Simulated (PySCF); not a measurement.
Gas-phase reaction: SiH₄ + 3 C₂H₄ → vinylsilane + C₄H₁₀ (isobutane)

Energies from PySCF, thermal terms from the rigid-rotor harmonic-oscillator model, ideal gas at 1 bar. † marks an energy on the PBE0/def2-TZVP geometry and frequencies; other levels use their own. CCSD(T) freezes the core. 6-31G* has spherical d functions here. All species are closed-shell singlets. B3LYP is the form with VWN-RPA correlation. CCSD(T) isn't extrapolated to the basis-set limit. The harmonic model lacks anharmonicity and excited electronic states, which grow with temperature; levels with a mode under 35 cm⁻¹ are left out. Internal rotation in vinylsilane, C₄H₁₀ (isobutane) is treated as a harmonic vibration of one conformer, which makes the entropy rough.

ΔH° and ΔS° at 298 K: B3LYP/6-31G* -228 kJ, -283 J/K; B3LYP/def2-TZVP† -188 kJ, -282 J/K; CCSD(T)/def2-SVP† -233 kJ, -282 J/K; HF/6-31G* -210 kJ, -287 J/K; HF/def2-TZVP† -175 kJ, -282 J/K; PBE0/def2-SVP† -272 kJ, -282 J/K.

### Question
With the heat capacities included, give log10 K (1 bar) at 800, 1000, 1400, 1800, 2500 K from B3LYP/6-31G*, B3LYP/def2-TZVP†, CCSD(T)/def2-SVP†, HF/6-31G*, HF/def2-TZVP†, PBE0/def2-SVP†.

### Answer
```json
[
 {"T (K)": "800", "B3LYP/6-31G*": "0.2", "B3LYP/def2-TZVP†": "-2.3", "CCSD(T)/def2-SVP†": "0.6", "HF/6-31G*": "-1.1", "HF/def2-TZVP†": "-3.2", "PBE0/def2-SVP†": "3.2"},
 {"T (K)": "1000", "B3LYP/6-31G*": "-2.7", "B3LYP/def2-TZVP†": "-4.6", "CCSD(T)/def2-SVP†": "-2.3", "HF/6-31G*": "-3.7", "HF/def2-TZVP†": "-5.3", "PBE0/def2-SVP†": "-0.2"},
 {"T (K)": "1400", "B3LYP/6-31G*": "-5.8", "B3LYP/def2-TZVP†": "-7.2", "CCSD(T)/def2-SVP†": "-5.5", "HF/6-31G*": "-6.7", "HF/def2-TZVP†": "-7.7", "PBE0/def2-SVP†": "-4.1"},
 {"T (K)": "1800", "B3LYP/6-31G*": "-7.5", "B3LYP/def2-TZVP†": "-8.5", "CCSD(T)/def2-SVP†": "-7.2", "HF/6-31G*": "-8.2", "HF/def2-TZVP†": "-8.9", "PBE0/def2-SVP†": "-6.1"},
 {"T (K)": "2500", "B3LYP/6-31G*": "-9.0", "B3LYP/def2-TZVP†": "-9.7", "CCSD(T)/def2-SVP†": "-8.7", "HF/6-31G*": "-9.5", "HF/def2-TZVP†": "-10.0", "PBE0/def2-SVP†": "-7.9"}
]
```
